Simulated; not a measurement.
Two G0W0 runs on Cs3Sr2PbBr9 (perovskite [001] superlattice) (P4/mmm).

The structure was built from a prototype and need not be the compound's stable phase.

It takes space group P4/mmm (No. 123, tetragonal). Conventional cell: a = 5.889 Å, b = 5.889 Å, c = 17.687 Å, α = 90.00°, β = 90.00°, γ = 90.00°. Nearest to Cs lie 12 Br at 4.15 to 4.18 Å. Nearest to Br lie 1 Pb at 2.94 Å and 1 Sr at 2.95 Å and 4 Cs at 4.16 Å. Nearest to Pb lie 6 Br at 2.94 Å. Br has 2 Pb at 2.94 Å and 4 Cs at 4.15 Å nearest. Sr has 6 Br at 2.94 to 2.95 Å nearest. Nearest to Br lie 2 Sr at 2.94 Å and 4 Cs at 4.17 to 4.18 Å. It derives from CsPbBr3. Farther neighbours and most contacts between anions are not listed.

```cif
data_structure
_symmetry_space_group_name_H-M 'P 1'
_symmetry_Int_Tables_number 1
_cell_length_a 5.8890
_cell_length_b 5.8890
_cell_length_c 17.6865
_cell_angle_alpha 90.000
_cell_angle_beta 90.000
_cell_angle_gamma 90.000
_cell_volume 613.37
loop_
_atom_site_label
_atom_site_type_symbol
_atom_site_fract_x
_atom_site_fract_y
_atom_site_fract_z
_atom_site_occupancy
Cs1 Cs 0.00000 0.00000 0.08386 1
Br2 Br 0.50000 0.50000 0.08281 1
Pb3 Pb 0.50000 0.50000 0.24915 1
Br4 Br 0.50000 0.00000 0.24915 1
Br5 Br 0.00000 0.50000 0.24915 1
Cs6 Cs 0.00000 0.00000 0.41445 1
Br7 Br 0.50000 0.50000 0.41549 1
Sr8 Sr 0.50000 0.50000 0.58238 1
Br9 Br 0.50000 0.00000 0.58204 1
Br10 Br 0.00000 0.50000 0.58204 1
Cs11 Cs 0.00000 0.00000 0.74915 1
Br12 Br 0.50000 0.50000 0.74915 1
Sr13 Sr 0.50000 0.50000 0.91592 1
Br14 Br 0.50000 0.00000 0.91627 1
Br15 Br 0.00000 0.50000 0.91627 1
```

The structure was relaxed with PBEsol. The runs that relaxed it are not among those shown. Spin-orbit coupling is left out unless a run names it.

The first (start PBEsol, 2×2×2 mesh, 1072 empty bands, screening to 84 eV, PAW set soft_1 files; 8 threads of Arm Neoverse N1, shared host) gave, on its mesh: starting gap 2.08 eV, G0W0 gap 3.49 eV, RPA ε∞ (mean) 4.47, 16 min.

The second gave: starting gap 2.08 eV, G0W0 gap 3.31 eV, RPA ε∞ (mean) 4.57, 1.8 min.

What was changed in the input? Choose among start, files, mesh, bands and cutoff, frequency model or another key.

Changed: empty bands from 1072 to 276 and screening cutoff (eV) from 84.0 to 34. The starting gap stayed, which rules out the functional and points to the GW step. Other changes could give like numbers; this is the one that was made.

Limits: not at the basis limit; no spin-orbit coupling; coarse k mesh.

[Paths, hosts, dates, memory and timing lines, banners, echoed tables and standing remarks are left out of the program output.]

[Logs are printed without paths, hosts, clocks, repeated set-up lines and the standing remarks that a program may print on its own settings, such as how far it seeks lower states.]

[Runs of the session that timed out or met a known fault of the program may be left out.]

[Cells called generated may have been cut or substituted from an entry of the Crystallography Open Database or the Materials Project.]

[Hosts, paths, dates, database ids (printed as entryN), source tags and the programs' standing remarks are cut or masked in the printed files.]
